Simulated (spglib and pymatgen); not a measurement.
Tl₂GeTe₅ in P4/mbm

```cif
data_Ge4Te20Tl8
_chemical_formula_sum 'Tl8 Ge4 Te20'
_space_group_name_H-M_alt 'P4/mbm'
_space_group_IT_number 127
_space_group_name_Hall '-P 4 2ab'
_cell_length_a 8.44876
_cell_length_b 8.44876
_cell_length_c 15.06317
_cell_angle_alpha 90.000
_cell_angle_beta 90.000
_cell_angle_gamma 90.000
loop_
_atom_site_label
_atom_site_type_symbol
_atom_site_symmetry_multiplicity
_atom_site_Wyckoff_symbol
_atom_site_fract_x
_atom_site_fract_y
_atom_site_fract_z
_atom_site_occupancy
Tl1 Tl 4 e 0.00000 0.00000 0.37932 1
Tl2 Tl 4 e 0.00000 0.00000 0.12214 1
Ge1 Ge 4 f 0.00000 0.50000 0.38158 1
Te1 Te 4 g 0.18618 0.31382 0.00000 1
Te2 Te 4 h 0.33514 0.16486 0.50000 1
Te3 Te 4 f 0.00000 0.50000 0.12801 1
Te4 Te 8 k 0.17668 0.32332 0.28080 1
```

### Question
Decompose the zone-centre vibrations into irreducible representations and say which are IR or Raman active.

### Answer
Point group 4/mmm, 32 atoms in the primitive cell, 96 modes. Γ = 8A1g + 5A2g + 3B1g + 6B2g + 13Eg + 3A1u + 8A2u + 6B1u + B2u + 15Eu. Acoustic: A2u + Eu. IR active: 7A2u + 14Eu. Raman active: 8A1g + 3B1g + 6B2g + 13Eg. Silent: 5A2g + 3A1u + 6B1u + B2u. (Labels as in phonopy's character tables, standard setting.)

### Question
State what symmetry allows for the dielectric, piezoelectric and elastic tensors.

### Answer
Point group: 4/mmm
Centre of inversion: yes
Chiral (Sohncke) group: no
Spontaneous polarisation: forbidden
Dielectric tensor: 2 independent; non-zero ε11, ε22, ε33
Piezoelectric tensor: all zero
Elastic tensor: 6 independent; non-zero C11, C12, C13, C22, C23, C33, C44, C55, C66

(Cartesian frame: a along x, b in the xy plane; Voigt indices.)

The structure is the DFT-relaxed one (GGA, GGA+U or r2SCAN) of Materials Project entry mp-28639. Analysis: spglib and pymatgen, 0.01 Å.
